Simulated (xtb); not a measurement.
Input for xtb: GFN2-xTB on ClHSeTe (SMILES Cl[Te][SeH]), a point of a torsion scan.

```
$ xtb mol.xyz --gfn 2 --opt vtight --chrg 0 --uhf 0 --input xcontrol
4

Cl     2.40236123    -0.77480150     0.13894358
Te     0.95387495     1.09186946    -0.26762806
Se    -1.46112889     0.50491246     0.38103399
H     -2.22028884    -0.09703082    -0.80703044
$constrain
  force constant=1.0
  dihedral: 1,2,3,4,270.0
$end
```

It printed:

```
[...]
           -------------------------------------------------
          |                Calculation Setup                |
           -------------------------------------------------



           -------------------------------------------------
          |                 G F N 2 - x T B                 |
           -------------------------------------------------

        Reference                      10.1021/acs.jctc.8b01176
      * Hamiltonian:
        H0-scaling (s, p, d)           1.850000    2.230000    2.230000
        zeta-weighting                 0.500000
      * Dispersion:
        s8                             2.700000
        a1                             0.520000
        a2                             5.000000
        s9                             5.000000
      * Repulsion:
        kExp                           1.500000    1.000000
        rExp                           1.000000
      * Coulomb:
        alpha                          2.000000
        third order                    shell-resolved
        anisotropic                    true
        a3                             3.000000
        a5                             4.000000
        cn-shift                       1.200000
        cn-exp                         4.000000
        max-rad                        5.000000


          ...................................................
          :                      SETUP                      :
          :.................................................:
          :  # basis functions                  31          :
          :  # atomic orbitals                  28          :
          :  # shells                           10          :
          :  # electrons                        20          :
          :  max. iterations                   250          :
          :  Hamiltonian                  GFN2-xTB          :
          :  restarted?                      false          :
          :  GBSA solvation                  false          :
          :  PC potential                    false          :
          :  electronic temp.          300.0000000     K    :
          :  accuracy                    1.0000000          :
          :  -> integral cutoff          0.2500000E+02      :
          :  -> integral neglect         0.1000000E-07      :
          :  -> SCF convergence          0.1000000E-05 Eh   :
          :  -> wf. convergence          0.1000000E-03 e    :
          :  Broyden damping             0.4000000          :
          :  net charge                          0          :
          :  unpaired electrons                  0          :
          ...................................................

 iter      E             dE          RMSdq      gap      omega  full diag
   1    -11.3771177 -0.113771E+02  0.963E+00    2.59       0.0  T
   2    -11.3748076  0.231010E-02  0.651E+00    2.56       1.0  T
   3    -11.2993703  0.754373E-01  0.806E+00    2.44       1.0  T
   4    -11.3776652 -0.782949E-01  0.109E+00    2.65       1.0  T
   5    -11.3781301 -0.464820E-03  0.293E-01    2.67       1.0  T
   6    -11.3781462 -0.161696E-04  0.340E-01    2.68       1.0  T
   7    -11.3781731 -0.269079E-04  0.273E-01    2.68       1.0  T
   8    -11.3782183 -0.451365E-04  0.602E-02    2.68       1.0  T
   9    -11.3782201 -0.185893E-05  0.492E-02    2.68       1.0  T
  10    -11.3782215 -0.138780E-05  0.243E-02    2.68       2.1  T
  11    -11.3782219 -0.373042E-06  0.101E-02    2.68       5.0  T
  12    -11.3782220 -0.132309E-06  0.253E-03    2.68      19.7  T
  13    -11.3782220 -0.112908E-08  0.629E-04    2.68      79.4  T
  14    -11.3782220 -0.840146E-10  0.283E-04    2.68     176.6  T

   *** convergence criteria satisfied after 14 iterations ***

         #    Occupation            Energy/Eh            Energy/eV
      -------------------------------------------------------------
         1        2.0000           -1.0675671             -29.0500
       ...           ...                  ...                  ...
         4        2.0000           -0.4981803             -13.5562
         5        2.0000           -0.4842420             -13.1769
         6        2.0000           -0.4617694             -12.5654
         7        2.0000           -0.4558025             -12.4030
         8        2.0000           -0.4331852             -11.7876
         9        2.0000           -0.4016976             -10.9307
        10        2.0000           -0.3919063             -10.6643 (HOMO)
        11                         -0.2934488              -7.9851 (LUMO)
        12                         -0.2644517              -7.1961
        13                         -0.2159940              -5.8775
        14                         -0.0270603              -0.7363
        15                         -0.0177377              -0.4827
       ...                                ...                  ...
        28                          0.8439152              22.9641
      -------------------
[...]
      -13.3834
         6        2.0000           -0.4686825             -12.7535
         7        2.0000           -0.4580869             -12.4652
         8        2.0000           -0.4361770             -11.8690
         9        2.0000           -0.4036497             -10.9839
        10        2.0000           -0.3894615             -10.5978 (HOMO)
        11                         -0.2709063              -7.3717 (LUMO)
        12                         -0.2526359              -6.8746
        13                         -0.1945408              -5.2937
        14                         -0.0306587              -0.8343
        15                         -0.0125830              -0.3424
       ...                                ...                  ...
        28                          1.0557001              28.7271
      -------------------------------------------------------------
                  HL-Gap            0.1185551 Eh            3.2260 eV
             Fermi-level           -0.3301839 Eh           -8.9848 eV

 SCC (total)                   0 d,  0 h,  0 min,  0.003 sec
 SCC setup                      ...        0 min,  0.000 sec (  1.388%)
 Dispersion                     ...        0 min,  0.000 sec (  0.260%)
 classical contributions        ...        0 min,  0.000 sec (  0.118%)
 integral evaluation            ...        0 min,  0.001 sec ( 28.824%)
 iterations                     ...        0 min,  0.001 sec ( 24.534%)
 molecular gradient             ...        0 min,  0.001 sec ( 43.015%)
 printout                       ...        0 min,  0.000 sec (  1.676%)

         :::::::::::::::::::::::::::::::::::::::::::::::::::::
         ::                     SUMMARY                     ::
         :::::::::::::::::::::::::::::::::::::::::::::::::::::
         :: total energy             -11.380885000148 Eh    ::
         :: gradient norm              0.000009555476 Eh/a0 ::
         :: HOMO-LUMO gap              3.226048867023 eV    ::
         ::.................................................::
         :: SCC energy               -11.392504483432 Eh    ::
         :: -> isotropic ES            0.005977385772 Eh    ::
         :: -> anisotropic ES         -0.000102104264 Eh    ::
         :: -> anisotropic XC         -0.000280958135 Eh    ::
         :: -> dispersion             -0.003474612427 Eh    ::
         :: repulsion energy           0.011619430039 Eh    ::
         :: add. restraining           0.000000053246 Eh    ::
         :: total charge               0.000000000000 e     ::
         :::::::::::::::::::::::::::::::::::::::::::::::::::::

           -------------------------------------------------
          |                Property Printout                |
           -------------------------------------------------

    * Orbital Energies and Occupations

         #    Occupation            Energy/Eh            Energy/eV
      -------------------------------------------------------------
         1        2.0000           -1.0690024             -29.0890
         2        2.0000           -0.8593297             -23.3836
         3        2.0000           -0.7631199             -20.7655
         4        2.0000           -0.4996402             -13.5959
         5        2.0000           -0.4918304             -13.3834
         6        2.0000           -0.4686825             -12.7535
         7        2.0000           -0.4580869             -12.4652
         8        2.0000           -0.4361770             -11.8690
         9        2.0000           -0.4036497             -10.9839
        10        2.0000           -0.3894615             -10.5978 (HOMO)
        11                         -0.2709063              -7.3717 (LUMO)
        12                         -0.2526359              -6.8746
        13                         -0.1945408              -5.2937
        14                         -0.0306587              -0.8343
        15                         -0.0125830              -0.3424
        16                         -0.0007982              -0.0217
        17                          0.0024123               0.0656
        18                          0.0069542               0.1892
        19                          0.0075415               0.2052
        20                          0.0075717               0.2060
        21                          0.0174102               0.4738
       ...                                ...                  ...
        28                          1.0557001              28.7271
      -------------------------------------------------------------
                  HL-Gap            0.1185551 Eh            3.2260 eV
             Fermi-level           -0.3301839 Eh           -8.9848 eV

     #   Z          covCN         q      C6AA      α(0)
     1  17 Cl       0.822    -0.131   103.165    15.538
     2  52 Te       1.724     0.154   409.552    37.413
     3  34 Se       1.827    -0.166   241.296    27.068
     4   1 H        0.924     0.143     1.438     1.875

 Mol. C6AA /au·bohr⁶  :       2211.773087
 Mol. C8AA /au·bohr⁸  :     163208.192407
 Mol. α(0) /au        :         81.894222


Wiberg/Mayer (AO) data.
largest (>0.10) Wiberg bond orders for each atom

 ---------------------------------------------------------------------------
     #   Z sym  total        # sym  WBO       # sym  WBO       # sym  WBO
Note: The following floating-point exceptions are signalling: IEEE_UNDERFLOW_FLAG IEEE_DENORMAL
normal termination of xtb
 ---------------------------------------------------------------------------
     1  17 Cl   1.282 --     2 Te   1.209
     2  52 Te   2.520 --     3 Se   1.276     1 Cl   1.209
     3  34 Se   2.292 --     2 Te   1.276     4 H    0.944
     4   1 H    0.979 --     3 Se   0.944
 ---------------------------------------------------------------------------

Topologies differ in total number of bonds
Writing topology from bond orders to xtbtopo.mol

molecular dipole:
                 x           y           z       tot (Debye)
 q only:       -0.349       0.365      -0.478
   full:        0.114       0.564      -0.622       2.153
molecular quadrupole (traceless):
                xx          xy          yy          xz          yz          zz
 q only:       -1.171       2.695       0.645       1.279      -0.368       0.527
  q+dip:       -4.087       3.117       2.455       2.345      -0.532       1.631
   full:       -2.668       3.499       2.294       1.977      -1.017       0.374

           -------------------------------------------------
          |                Geometry Summary                 |
           -------------------------------------------------

      molecular mass/u    :      243.0233934
   center of mass at/Å    :        0.3040706       0.6439396      -0.0147371
  moments of inertia/u·Å² :        0.1256848E+03   0.3948649E+03   0.5164818E+03
rotational constants/cm⁻¹ :        0.1341263E+00   0.4269215E-01   0.3263935E-01

 * 2 selected distances

     #   Z          #   Z                                           value/Å
     2  52 Te       3  34 Se                                      2.4656181 (max)
     3  34 Se       4   1 H                                       1.4537678 (min)

 * 2 distinct bonds (by element types)

   Z      Z             #   av. dist./Å        max./Å        min./Å
   1 H   34 Se          1     1.4537678     1.4537678     1.4537678
  34 Se  52 Te          1     2.4656181     2.4656181     2.4656181


optimized geometry written to: xtbopt.xyz


           -------------------------------------------------
          | TOTAL ENERGY              -11.380885000148 Eh   |
          | GRADIENT NORM               0.000009555476 Eh/α |
          | HOMO-LUMO GAP               3.226048867023 eV   |
           -------------------------------------------------

------------------------------------------------------------------------
------------------------------------------------------------------------
 total:
 SCF:
 ANC optimizer:
```

The run finished.

Warnings raised: the energy holds the restraint's term.

Cost: very roughly 0.08 core-seconds.
